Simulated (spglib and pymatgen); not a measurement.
Gd2CCl: trigonal, a = 3.6971 Å, b = 3.6971 Å, c = 20.5732 Å, α = 90.00°, β = 90.00°, γ = 120.00°.

Compute d for (111) and (012) and their interplanar angle.

d(111) = 1.841 Å, d(012) = 3.057 Å, angle between normals 31.8°; both lie in the zone [1 -2 1].

Give the spacings of the planes (-2 3 -1) and (112) and the angle between them.

d(-2 3 -1) = 1.208 Å, d(112) = 1.819 Å, angle between normals 71.9°; both lie in the zone [7 3 -5].

Give the spacings of the planes (231) and (-2 3 1) and the angle between them.

d(231) = 0.734 Å, d(-2 3 1) = 1.208 Å, angle between normals 64.2°; both lie in the zone [0 -1 3].

The structure is the DFT-relaxed one (GGA, GGA+U or r2SCAN) of Materials Project entry mp-28638. By spglib and pymatgen, symprec 0.01 Å.
